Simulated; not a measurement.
## Bands, cutoff and cost in G0W0 for GeH (chair monolayer)

Wanted: a G0W0 gap for GeH (chair monolayer) that is converged in bands and cutoff, or an estimate of the limit.

Main program and level: unnamed code; G0W0 on PBE, plane waves, PAW; PAW set soft_1.

### Step 1. The starting structure

The cell holds 4 atoms: 2 Ge and 2 H. Its edges and angles: a = 4.043 Å, b = 4.043 Å, c = 30.900 Å, α = 90.0°, β = 90.0°, γ = 120.0°. Vacuum lies along c.

The structure was relaxed with PBE-D3(BJ). The runs that relaxed it are not among those shown. The Coulomb interaction is cut off across the vacuum.

### Step 2. 260 empty bands, screening to 41 eV

G0W0 replaces the xc potential by the self-energy, built once from these orbitals. Only a window of levels is corrected, while the sums run over the empty bands that the input names. This step takes PAW set soft_1 files.

Input file input.yaml:

```yaml
crystal:
  lattice:
    - [4.0431653274, 0.0, 0.0]
    - [-2.0215826637, 3.5014838853, 0.0]
    - [0.0, 0.0, 30.9]
  atoms:
    - { symbol: Ge, position: [0.3333333333, 0.6666666667, 0.5119965637] }
    - { symbol: Ge, position: [0.6666666667, 0.3333333333, 0.4880034363] }
    - { symbol: H, position: [0.3333333333, 0.6666666667, 0.5621445791] }
    - { symbol: H, position: [0.6666666667, 0.3333333333, 0.4378554209] }
  periodic: [true, true, false]
kpoints:
  mp_grid: { grid: [3, 3, 1] }
hamiltonian:
  xc: pbe
  pseudopotentials: { kind: paw, paw: { folder: soft_1 } }
scf:
  occupations: { method: fixed }
gw:
  n_empty_bands: 260
  ecut_chi: 41
  qp_bands: [v2, c2]
  qp_kpoints: band_edges
  screening: { model: contour_deformation }
```

Started as:

```sh
$ dft run input.yaml --threads 8 --pin off --max-ram 17510MiB --backend cpu --events-out ev --progress --plain --runs-dir out
```

Numbers of over 12 decimals in the logs are rounded to 6 here.

Output:

```text
Engine: dft, aarch64-unknown-linux-gnu
Pseudopotentials: kind: paw
Pseudopotential: Ge, paw, valence charge 14, recommended cutoff 420 eV (normal), soft_1/Ge.paw
Pseudopotential: H, paw, valence charge 1, recommended cutoff 420 eV (normal), soft_1/H.paw
Functional definition: PBE
  parameter kappa = 0.804
  parameter beta = 0.066725
  exchange = pbe_x(kappa = kappa, mu = beta*pi^2/3)
  correlation = pbe_c(beta = beta)
Crystal: 4 atoms, lattice volume = 437.454 Å³
Basis set: ecut = 420 eV, 8575 PW (Γ)
Bands: 19, of which v1, the nominal top of the filled ones, is band 15 counted from 1 (14 counted from 0)
Symmetry: 12 space group operations
Space group: P-3m1 (ITA 164), of the structure as read, at distance tolerance 7.6e-5 Å
k-points: 3 of 9
Non-local potential: Ge, projectors of the file, l = 0: 2, l = 1: 2, l = 2: 3, l = 3: 1
Non-local potential: H, projectors of the file, l = 0: 2, l = 1: 1
PAW form: soft (Blöchl's): semilocal exchange-correlation on the pseudo side does not see the compensation charge
PAW one-centre angular grid: Ge, 590 points (default); XC on 64 Gauss nodes
PAW one-centre angular grid: H, 110 points (default); XC on 64 Gauss nodes
Initial density: superposition of atomic densities (neutral atoms: chi_scale 0, normalization atom)
Initial wavefunctions: pseudopotential atomic-orbital guess
Functional: x = pbe(κ = 0.804, μ = 0.219515), c = pbe(β = 0.066725)
SCF iter   1: F=—  HF=-8621.480678 eV  |F-HF|=—  |Δ(HF+E_count)|=         —  Δρ=2.26e-2  dr2=1.92e0  ethr=3.10e-3  ⟨swp⟩=6.3  Hψ=271  notcnv=0  defer=3
preconditioner: auto → none  [insulator: Δε(μ)=1.178 eV  Ē_g=9.593 eV  n_scr=16 (ndim 8)  ℏωp=5.6 eV  f_vac=0.792  ε∞_Penn≈1.3]
SCF iter   2: F=—  HF=-8620.996564 eV  |F-HF|=—  |Δ(HF+E_count)|=   4.84e-1  Δρ=8.85e-3  dr2=2.77e-1  ethr=3.10e-3  ⟨swp⟩=3.0  Hψ=108  notcnv=0  defer=3
SCF iter   3: F=—  HF=-8620.937677 eV  |F-HF|=—  |Δ(HF+E_count)|=   5.89e-2  Δρ=1.29e-3  dr2=6.68e-3  ethr=9.22e-4  ⟨swp⟩=4.0  Hψ=96  notcnv=0  defer=6
SCF iter   4: F=—  HF=-8620.935938 eV  |F-HF|=—  |Δ(HF+E_count)|=   1.74e-3  Δρ=5.15e-4  dr2=5.20e-4  ethr=2.23e-5  ⟨swp⟩=4.7  Hψ=125  notcnv=0  defer=5
SCF iter   5: F=—  HF=-8620.936036 eV  |F-HF|=—  |Δ(HF+E_count)|=   9.85e-5  Δρ=9.24e-5  dr2=1.86e-5  ethr=1.73e-6  ⟨swp⟩=2.7  Hψ=113  notcnv=0  defer=5
SCF iter   6: F=—  HF=-8620.936034 eV  |F-HF|=—  |Δ(HF+E_count)|=   1.97e-6  Δρ=2.25e-5  dr2=1.21e-6  ethr=6.20e-8  ⟨swp⟩=3.0  Hψ=108  notcnv=0  defer=5
SCF iter   7: F=-8620.936035 eV  HF=-8620.936035 eV  |F-HF|=2.64e-8  |Δ(HF+E_count)|=   6.23e-7  Δρ=2.72e-6  dr2=2.31e-8  ethr=3.33e-10  ⟨swp⟩=11.0  Hψ=309  notcnv=0
SCF 1 converged in 7 iterations: F = -8620.936035 eV  dr2 = 2.31e-8
  greatest PAW one-centre occupation: 0.998 electrons in one spin orbital (limit 2), on the Ge atom at site 1 (counted from 0), in its partial waves of l = 2
NSCF: frozen V_eff on 3 k-points
G₀W₀ screening: q 1/3
[... further progress lines ...]
NSCF: frozen V_eff on 1 k-points
SCF converged after 7 iterations
Free energy (F): -8620.936035 eV
Harris-Foulkes:  -8620.936035 eV  (|F-HF|=2.64e-8)
Internal energy: -8620.936035 eV  (E = F + TS)
E sigma→0 (E₀):  -8620.936035 eV
Fermi energy:    -4.802408 eV
--- Per-component energies (eV) ---
  E_band       = -670.007024
  E_kinetic    = 211.435919
  E_local      = -44083.484507  (includes V_loc(G=0)·N_el)
  E_nonlocal   = 439.640172
  E_hartree    = 21752.308106
  E_xc         = -159.485487
  E_vxc        = -151.122724  (∫ρ·V_xc dr)
  E_paw        = -4031.560023  (= ΣΔE_a)
  E_vpaw       = -591.095468  (= ΣTr[D̂ρ^β])
  E_aug_tail   = -0.001846  (compensation charges beyond the density's cutoff)
  E_ewald      = 17250.211631
  E_smearing   = -0.000000  (= −TS)
  E_closure    = -0.000000  (closes the sum)
  Σ components = -8620.936035   (vs F -8620.936035, Δ=0.00e0)
--- Band table (eV) ---
  k-point 0: bands = [... 11 lower, -11.0578, -7.3351, -4.8024, -4.8024, -3.7234, -1.0819, -0.6681, -0.6681]
  k-point 1: bands = [... 11 lower, -11.6612, -8.2740, -7.4763, -6.0458, -2.7266, -0.6314 (-0.6314°), -0.2346, 0.7346]
  k-point 2: bands = [... 11 lower, -13.2321, -8.0608, -7.8938, -7.8938, -0.5057, -0.2808, -0.2808, 2.0235]
  ° read free of the cell's end (the report's vacuum.weakly_bound_levels)
--- G₀W₀: contour deformation, 6 samples at zero and on the imaginary axis and 1 off it, 9 q-points, 260 empty bands' worth ---
  eigenvalues of the whole cell's RPA ε∞ on this k-mesh (on a slab, of 1 + 4πα/V) = 1.1167, 12.7842, 12.7842; static W/v taken at q = 0 is 0.342276
  bands read: the sum over 275 bands ends inside a degenerate multiplet in 2 slots, whose members it reads at an even weight; the widest, k=0: bands 275 to 276 (counted from 1) at 1/2 each
  gw.qp_kpoints: band_edges: 2 of 3 stored k-points solved, in 1 pass; an edge of the gap read off the rows below is read off those points alone
    valence top: of the k-points left out ik 2 came nearest to being solved in a further pass, in band 14 (counted from 1, as in the quasiparticle table): it holds the edge there only if its correction is more favourable than any solved in that band by at least 3.091 eV; those differ by 0.378 eV
    conduction bottom: of the k-points left out ik 2 came nearest to being solved in a further pass, in band 16 (counted from 1, as in the quasiparticle table): it holds the edge there only if its correction is more favourable than any solved in that band by at least 2.936 eV; those differ by 0.282 eV
    ik  band        ε_KS         Σx   Σc(E_QP)       V_xc       Z   E_QP_lin       E_QP  E_QP is
     0    14     -4.8024   -15.9138     1.9648   -13.9016  0.6819    -4.8499    -4.8497  root
     0    15     -4.8024   -15.9138     1.9648   -13.9016  0.6819    -4.8499    -4.8497  root
     0    16     -3.7234    -9.6294    -3.7088   -13.9437  0.6868    -3.0857    -3.1179  root
     0    17     -1.0819    -3.2045    -2.6637    -6.0480  0.7367    -0.8999    -0.9021  root
     1    14     -7.4763   -16.1348     3.0522   -12.6571  0.6641    -7.9166    -7.9018  root
     1    15     -6.0458   -15.4134     2.2185   -13.0719  0.6714    -6.1696    -6.1687  root
     1    16     -2.7266    -7.3909    -3.7618   -11.4764  0.6883    -2.3952    -2.4028  root
     1    17     -0.6314    -4.6091    -3.5349    -8.3877  0.6902    -0.3890    -0.3877  root
```

It took 9 s on 8 threads of Arm Neoverse V1, shared host; peak memory 1.4 GiB.

In the SCF lines HF is the Harris–Foulkes energy and dr2 the Hartree energy of the density residual, in eV; the loop may stop once dr2 is under the threshold and the program's other checks hold. Hψ counts applications of the Hamiltonian.

This step gave:

| Property | Result |
| --- | --- |
| bands summed | 275 |
| plane waves in the screening matrix | 261 |
| q-points in the mesh | 9 |
| G0W0 gap on the mesh | 1.732 eV |
| k of the valence top | 0, 0, 0 |
| k of the conduction bottom | 0, 0, 0 |
| starting gap on the mesh | 1.079 eV |
| Z at the valence top | 0.6819 |
| Z at the conduction bottom | 0.6868 |
| least direct G0W0 gap on the computed points | 1.732 eV |

The gap on the mesh goes from 1.08 eV to 1.73 eV, a correction of +0.65 eV. Between the two edge states, bare exchange in place of the xc potential would open the gap by 6.33 eV, and correlation takes back 5.67 eV.

### Step 3. 645 empty bands, screening to 75 eV

Bands and screening cutoff are moved together, since each hides the error of the other.

Changes to input.yaml since step 2:

```diff
@@ -18,5 +18,6 @@
   occupations: { method: fixed }
+  convergence: { dr2_threshold: 1.0e-10 }
 gw:
-  n_empty_bands: 260
-  ecut_chi: 41
+  n_empty_bands: 645
+  ecut_chi: 75.0
   qp_bands: [v2, c2]
```

Output:

```text
[...]
Crystal: 4 atoms, lattice volume = 437.454 Å³
Basis set: ecut = 420 eV, 8575 PW (Γ)
Bands: 19, of which v1, the nominal top of the filled ones, is band 15 counted from 1 (14 counted from 0)
[... 1 set-up line left out ...]
[...]
k-points: 3 of 9
[...]
SCF iter   1: F=—  HF=-8621.480678 eV  |F-HF|=—  |Δ(HF+E_count)|=         —  Δρ=2.26e-2  dr2=1.92e0  ethr=3.10e-3  ⟨swp⟩=6.3  Hψ=271  notcnv=0  defer=3
[...]
SCF iter   9: F=-8620.936035 eV  HF=-8620.936035 eV  |F-HF|=9.09e-11  |Δ(HF+E_count)|=   1.86e-9  Δρ=6.91e-8  dr2=1.99e-11  ethr=1.00e-12  ⟨swp⟩=11.0  Hψ=300  notcnv=0
SCF 1 converged in 9 iterations: F = -8620.936035 eV  dr2 = 1.99e-11
[...]
NSCF: frozen V_eff on 3 k-points
G₀W₀ screening: q 1/3
[... further progress lines ...]
[...]
SCF converged after 9 iterations
Free energy (F): -8620.936035 eV
[...]
Internal energy: -8620.936035 eV  (E = F + TS)
E sigma→0 (E₀):  -8620.936035 eV
Fermi energy:    -4.802616 eV
[...]
--- Band table (eV) ---
  k-point 0: bands = [... 11 lower, -11.0580, -7.3352, -4.8026, -4.8026, -3.7236, -1.0820, -0.6683, -0.6683]
  k-point 1: bands = [... 11 lower, -11.6614, -8.2742, -7.4765, -6.0460, -2.7267, -0.6316 (-0.6315°), -0.2347, 0.7345]
  k-point 2: bands = [... 11 lower, -13.2323, -8.0609, -7.8940, -7.8940, -0.5058, -0.2809, -0.2809, 2.0233]
  ° read free of the cell's end (the report's vacuum.weakly_bound_levels)
[...]
0    14     -4.8026   -15.9138     1.6580   -13.9016  0.6783    -5.1657    -5.1568  root
     0    15     -4.8026   -15.9138     1.6580   -13.9016  0.6783    -5.1657    -5.1568  root
     0    16     -3.7236    -9.6294    -3.9475   -13.9437  0.6846    -3.3472    -3.3567  root
     0    17     -1.0820    -3.2046    -2.7366    -6.0481  0.7364    -0.9743    -0.9750  root
     1    14     -7.4765   -16.1348     2.8331   -12.6572  0.6602    -8.1592    -8.1210  root
     1    15     -6.0460   -15.4134     1.9453   -13.0719  0.6687    -6.4534    -6.4422  root
     1    16     -2.7267    -7.3909    -3.9359   -11.4765  0.6875    -2.5759    -2.5771  root
     1    17     -0.6316    -4.6091    -3.6383    -8.3877  0.7159    -0.4907    -0.4913  root
```

Elapsed: 41 s, on 8 threads; peak memory 3.7 GiB.

This step gave:

| Quantity | Value |
| --- | --- |
| bands summed | 660 |
| plane waves in the screening matrix | 613 |
| q-points in the mesh | 9 |
| G0W0 gap on the mesh | 1.800 eV |
| k of the valence top | 0, 0, 0 |
| k of the conduction bottom | 0, 0, 0 |
| starting gap on the mesh | 1.079 eV |
| Z at the valence top | 0.6783 |
| Z at the conduction bottom | 0.6846 |
| least direct G0W0 gap on the computed points | 1.800 eV |

Against the run with 3×3×1 mesh, 260 empty bands, screening to 41 eV, PAW set soft_1 files, the gap moves by +0.07 eV.

### Step 4. Convergence and cost

Times are wall times on 8 threads of Arm Neoverse V1, shared host, good to a factor of about two.

| mesh | files | frequency | bands summed | cutoff (eV) | start (eV) | G0W0 (eV) | time | host memory (GiB) |
| --- | --- | --- | --- | --- | --- | --- | --- | --- |
| 3×3×1 | PAW set soft_1 | contour deformation | 275 | 41 | 1.079 | 1.732 | 9 s | 1.4 |
| 3×3×1 | PAW set soft_1 | contour deformation | 660 | 75 | 1.079 | 1.800 | 41 s | 3.7 |

How the two edges are built up, in eV (the quasiparticle level is the starting level plus Σx plus Σc less Vxc):

| run | edge | start | Σx | Σc | Vxc | Z | QP |
| --- | --- | --- | --- | --- | --- | --- | --- |
| 275 bands | valence top | -4.80 | -15.91 | 1.96 | -13.90 | 0.68 | -4.85 |
| 275 bands | conduction bottom | -3.72 | -9.63 | -3.71 | -13.94 | 0.69 | -3.12 |
| 660 bands | valence top | -4.80 | -15.91 | 1.66 | -13.90 | 0.68 | -5.16 |
| 660 bands | conduction bottom | -3.72 | -9.63 | -3.95 | -13.94 | 0.68 | -3.36 |

### Step 5. What came out

| Property | Result |
| --- | --- |
| 275 bands, 41 eV | 1.732 eV |
| 660 bands, 75 eV | 1.800 eV |
| estimated limit in bands and cutoff | 1.85 eV |
| mesh and start | 3×3×1, PBE |

**Reading.** A line in one over the bands through the two rungs gives 1.85 eV, +0.05 eV from the top rung; with two points alone it is an unchecked estimate. The rungs stand 0.12 eV (275 bands) and 0.05 eV (660 bands) from it. From 275 to 660 bands the gap moves by +0.07 eV while the time grows 4.6-fold. Σc changes by −0.31 eV at the valence top and −0.24 eV at the conduction bottom, so the levels themselves move more than the gap between them. The mesh in the plane is coarse for a sheet; gap and any exciton binding can still move on denser ones. The many-body steps are scalar-relativistic: spin-orbit coupling is not in them.

[Paths, hosts, dates, memory and timing lines, banners, echoed tables and standing remarks are left out of the program output.]

[Logs are printed without paths, hosts, clocks, repeated set-up lines and the standing remarks that a program may print on its own settings, such as how far it seeks lower states.]

[Runs of the session that timed out or met a known fault of the program may be left out.]

[Cells called generated may have been cut or substituted from an entry of the Crystallography Open Database or the Materials Project.]

[Hosts, paths, dates, database ids (printed as entryN), source tags and the programs' standing remarks are cut or masked in the printed files.]
